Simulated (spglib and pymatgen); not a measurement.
Space group P6₃mc (No. 186); a = 9.084 Å, b = 9.084 Å, c = 7.715 Å, α = 90.00°, β = 90.00°, γ = 120.00°

| atom | site | symmetry | x | y | z |
|---|---|---|---|---|---|
| Ca | 6c | .m. | 0.0484 | 0.5242 | 0.4974 |
| Cu | 6c | .m. | 0.1003 | 0.2005 | 0.4717 |
| Cu | 2a | 3m. | 0.0000 | 0.0000 | 0.2201 |
| Cu | 6c | .m. | 0.1625 | 0.3249 | 0.1625 |
| Cu | 2b | 3m. | 0.6667 | 0.3333 | 0.3364 |
| Sn | 2b | 3m. | 0.3333 | 0.6667 | 0.1921 |
| Sn | 6c | .m. | 0.3367 | 0.1684 | 0.2881 |

Q: What layers does a cut along (110) meet, and what is the surface unit cell?

A: Surface mesh 7.715 Å × 15.733 Å, angle 90.0°, area 121.38 Å². The stacking repeats (up to a lateral shift) every 4.542 Å. Layers (atoms within 0.1 Å grouped), per mesh:

| layer | height (Å) | atoms | gap to next (Å) |
|---|---|---|---|
| 1 | 0.00 | Cu2 | 0.58 |
| 2 | 0.58 | Ca2 | 0.33 |
| 3 | 0.90 | Cu4 Sn4 | 0.33 |
| 4 | 1.23 | Ca2 | 0.58 |
| 5 | 1.81 | Cu2 | 1.37 |
| 6 | 3.18 | Cu8 Ca2 Sn4 | 1.37 |

Structure: Materials Project mp-570710, relaxed with DFT. Analysis: spglib and pymatgen, 0.01 Å.
